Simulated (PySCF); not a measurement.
Gas-phase reaction: BH₂F + HF = BF₂ + 3 H

Computed with PySCF and rigid-rotor harmonic-oscillator thermochemistry at 1 bar. † marks an energy on the PBE0/def2-TZVP geometry and frequencies; other levels use their own. MP2 and CCSD(T) freeze the core. 6-31G* has spherical d functions here. Open shells (unrestricted): BF₂ (multiplicity 2), H (multiplicity 2); the rest are closed-shell singlets. BH₂F: computed as isolated molecules; such fragments, hydroxides, amides, oligomers or adducts are transient or little studied in the gas. MP2 isn't extrapolated to the basis-set limit; its ΔH°(298 K) is 647.1 kJ in def2-SVP and 694.9 kJ in def2-TZVPP. CCSD(T) isn't extrapolated to the basis-set limit; its ΔH°(298 K) is 686.2 kJ in def2-SVP and 729.1 kJ in def2-TZVPP. The harmonic model lacks anharmonicity and excited electronic states, which grow with temperature; levels with a mode under 35 cm⁻¹ are left out.

```json
[
 {"level": "CCSD(T)/def2-SVP†", "ΔE electronic, kJ": "741", "ΔH°(298 K), kJ": "686", "ΔS°(298 K), J/K": "194", "ΔG°(1400 K), kJ": "382"},
 {"level": "HF/6-31G*", "ΔE electronic, kJ": "565", "ΔH°(298 K), kJ": "506", "ΔS°(298 K), J/K": "195", "ΔG°(1400 K), kJ": "201"},
 {"level": "MP2/def2-SVP†", "ΔE electronic, kJ": "702", "ΔH°(298 K), kJ": "647", "ΔS°(298 K), J/K": "194", "ΔG°(1400 K), kJ": "343"},
 {"level": "MP2/def2-TZVPP†", "ΔE electronic, kJ": "750", "ΔH°(298 K), kJ": "695", "ΔS°(298 K), J/K": "194", "ΔG°(1400 K), kJ": "391"},
 {"level": "PBE/def2-TZVP†", "ΔE electronic, kJ": "738", "ΔH°(298 K), kJ": "683", "ΔS°(298 K), J/K": "194", "ΔG°(1400 K), kJ": "379"},
 {"level": "PBE0/def2-QZVP†", "ΔE electronic, kJ": "753", "ΔH°(298 K), kJ": "698", "ΔS°(298 K), J/K": "194", "ΔG°(1400 K), kJ": "394"},
 {"level": "PBE0/def2-SVP†", "ΔE electronic, kJ": "723", "ΔH°(298 K), kJ": "668", "ΔS°(298 K), J/K": "194", "ΔG°(1400 K), kJ": "364"},
 {"level": "r2SCAN/def2-TZVP†", "ΔE electronic, kJ": "742", "ΔH°(298 K), kJ": "687", "ΔS°(298 K), J/K": "194", "ΔG°(1400 K), kJ": "383"}
]
```
ΔH° is lowest at HF/6-31G* and highest at PBE0/def2-QZVP†. No reference value is set beside these.
